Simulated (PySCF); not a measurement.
Gas-phase reaction: 2 AlCl + 3 F₂ + 2 NH₃ → 2 AlF₃.NH₃ + Cl₂

Method: PySCF energies plus ideal-gas RRHO corrections (1 bar). † marks an energy on the PBE0/def2-TZVP geometry and frequencies. MP2 and CCSD(T) freeze the core. All species are closed-shell singlets. Adducts (AlF₃.NH₃) have no counterpoise correction, and HF, PBE, BLYP, B3LYP and PBE0 lack dispersion. AlF₃.NH₃: computed as isolated molecules; such fragments, hydroxides, amides, oligomers or adducts are transient or little studied in the gas. MP2 isn't extrapolated to the basis-set limit. CCSD(T) isn't extrapolated to the basis-set limit.

HF/def2-TZVP† gives ΔH°(298 K) = -2714 kJ.

Task: What do ωB97M-V/def2-TZVP†, CCSD(T)/def2-TZVPP†, MP2/def2-SVP† give?

Result: ωB97M-V/def2-TZVP†: -2584 kJ; CCSD(T)/def2-TZVPP†: -2601 kJ; MP2/def2-SVP†: -2685 kJ. For scale, ΔH°(298 K) is -2714 kJ at this level, -2584 kJ at ωB97M-V/def2-TZVP†, and runs from -2725 to -2436 kJ over the 19 levels computed.
